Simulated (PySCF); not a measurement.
Gas-phase reaction: N + 2 SiCl ⇌ Si2N + 2 Cl

Computed with PySCF (xtb for GFN2) and rigid-rotor harmonic-oscillator thermochemistry at 1 bar. Table values come from the NASA 1993 polynomials. After a fit of one offset per element over all species, the range-separated, M06-2X, PBE0/def2-QZVP and CCSD(T)/def2-TZVPP enthalpies, where run, lie to one side of the table for SiCl (-55 kJ/mol), Si2N (-17 kJ/mol): a fault of the table's entry, another state or a shared error of the levels is possible; this was not checked at source. † marks an energy on the PBE0/def2-TZVP geometry and frequencies; other levels use their own. 6-31G* has spherical d functions here. Open shells (unrestricted): N (multiplicity 4), SiCl (multiplicity 2, electronic degeneracy 4), Si2N (multiplicity 2, electronic degeneracy 4), Cl (multiplicity 2, electronic degeneracy 6). GFN2 has no spin-polarisation term. Spin-orbit splitting is ignored; it lowers the true energy and changes the entropy of SiCl, Si2N, Cl. B3LYP is the form with VWN-RPA correlation. For this reaction the table lies outside the span of B3LYP, M06-2X, PBE0, r2SCAN, ωB97M-V, ωB97X-V in their largest bases here; which side is off was not settled. The harmonic model lacks anharmonicity and excited electronic states, which grow with temperature; levels with a mode under 35 cm⁻¹ are left out. The table's entry may be an old estimate for SiCl, Si2N (not checked at source).

```csv
level,"ΔH°(298 K), kJ",minus table,"ΔG°(1600 K), kJ"
table,-229.2,-,-170.9
B3LYP/6-31G*,-153.3,75.9,-97.6
B3LYP/def2-TZVP†,-152.1,77.1,-103.4
BLYP/def2-TZVP†,-177.4,51.8,-128.7
GFN2-xTB,-465.6,-236.4,-416.3
M06-2X/def2-TZVP†,-131.2,98.0,-82.5
PBE0/def2-QZVP†,-119.0,110.2,-70.3
PBE0/def2-SVP†,-122.3,106.9,-73.6
LDA/def2-TZVP†,-174.1,55.1,-125.4
```
